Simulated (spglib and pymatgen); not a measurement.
## Tm(GeRu)$_{2}$ in I4/mmm

Space group I4/mmm (No. 139); a = 4.226 Å, b = 4.226 Å, c = 9.726 Å, α = 90.00°, β = 90.00°, γ = 90.00°

```csv
atom,site,symmetry,x,y,z
Tm,2a,4/mmm,0.0000,0.0000,0.0000
Ge,4e,4mm,0.0000,0.0000,0.3702
Ru,4d,-4m2,0.0000,0.5000,0.2500
```

Task: Describe the stacking of atomic layers parallel to (100) and the surface mesh of an ideal cut.

Result: Surface mesh 4.226 Å × 9.726 Å, angle 90.0°, area 41.10 Å². The stacking repeats (up to a lateral shift) every 2.113 Å. Layers (atoms within 0.1 Å grouped), per mesh:

```json
[
 {"layer": "1", "height (Å)": "0.00", "atoms": "Ge2 Ru2 Tm", "gap to next (Å)": "2.11"}
]
```

Structure: Materials Project mp-570907, relaxed with DFT. By spglib and pymatgen, symprec 0.01 Å.
